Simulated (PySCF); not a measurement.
Gas-phase reaction: 4 SiF₃OH ⇌ Si(OH)₄ + 3 SiF₄

Method: PySCF energies (xtb for GFN2) plus ideal-gas RRHO corrections (1 bar). † marks an energy on the PBE0/def2-TZVP geometry and frequencies; other levels use their own. CCSD(T) freezes the core. 6-31G* has spherical d functions here. All species are closed-shell singlets. B3LYP is the form with VWN-RPA correlation. SiF₃OH: computed as isolated molecules; such fragments, hydroxides, amides, oligomers or adducts are transient or little studied in the gas. CCSD(T) isn't extrapolated to the basis-set limit.

| level | ΔH°(298 K), kJ |
|---|---|
| B3LYP/def2-TZVP† | (withheld) |
| CCSD(T)/def2-SVP† | 23 |
| GFN2-xTB | 56 |
| HF/6-31G* | 21 |
| PBE/def2-SVP | (withheld) |
| PBE0/def2-QZVP† | (withheld) |
| PBE0/def2-TZVP | 21 |
| r2SCAN/def2-TZVP† | 20 |
| LDA/def2-TZVP† | (withheld) |

Task: Complete the blanks.

Result: 
- B3LYP/def2-TZVP†, ΔH°(298 K), kJ: 22
- PBE/def2-SVP, ΔH°(298 K), kJ: 24
- PBE0/def2-QZVP†, ΔH°(298 K), kJ: 21
- LDA/def2-TZVP†, ΔH°(298 K), kJ: 21
